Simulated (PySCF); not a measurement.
Stepwise substitution at one centre (Si F-Cl). Isolated molecules, 0 K electronic values unless said otherwise. Strings in code marks are SMILES.

Method: PySCF with ωB97X-D3(BJ)/def2-TZVP // PBE0-D3(BJ)/def2-TZVP. Excitations are Tamm–Dancoff values on a coarser integration grid. The basis has no diffuse functions, so Rydberg states are missing or too high.

```
species                                      HOMO–LUMO gap (eV)  dipole moment (D)  T1 excitation (TDA) (eV)
-------------------------------------------  ------------------  -----------------  ------------------------
0 of 4 F replaced by Cl (`[Si](F)(F)(F)F`)                  [?]               0.00                         –
1 of 4 F replaced by Cl                                   15.61               0.61                      8.99
2 of 4 F replaced by Cl                                   14.81               0.64                      8.33
3 of 4 F replaced by Cl (`F[Si](Cl)(Cl)Cl`)               14.13               0.52                      7.90
4 of 4 F replaced by Cl                                     [?]                [?]                         –
```

Complete the blanks.


- 0 of 4 F replaced by Cl (`[Si](F)(F)(F)F`), HOMO–LUMO gap (eV): 18.06
- 4 of 4 F replaced by Cl, HOMO–LUMO gap (eV): 13.74
- 4 of 4 F replaced by Cl, dipole moment (D): 0.00
